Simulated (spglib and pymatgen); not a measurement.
Sc2Mn2O7: a form to analyse

Space group Fd-3m, origin choice 1 (No. 227); a = b = c = 9.591 Å, α = β = γ = 90.00°

| atom | site | symmetry | x | y | z |
|---|---|---|---|---|---|
| Sc | 16c | .-3m | 0.1250 | 0.1250 | 0.1250 |
| Mn | 16d | .-3m | 0.6250 | 0.6250 | 0.6250 |
| O | 48f | 2.mm | 0.0000 | 0.0000 | 0.2906 |
| O | 8a | -43m | 0.0000 | 0.0000 | 0.0000 |

Q: With the formal charges Sc +3, Mn +4, O -2, give the electrostatic site potentials and the Ewald energy per formula unit.

A: Ewald energy -463.90 eV per Sc2Mn2O7 (-44759 kJ/mol). Potentials: Sc (16c) -33.57 V, Mn (16d) -46.87 V, O (48f) 25.33 V, O (8a) 23.74 V (zero of potential: the cell average). This is the point-charge term alone, without repulsion, polarisation or covalency.

Structure: Materials Project mp-17619, relaxed with DFT. Worked out with spglib and pymatgen to 0.01 Å.
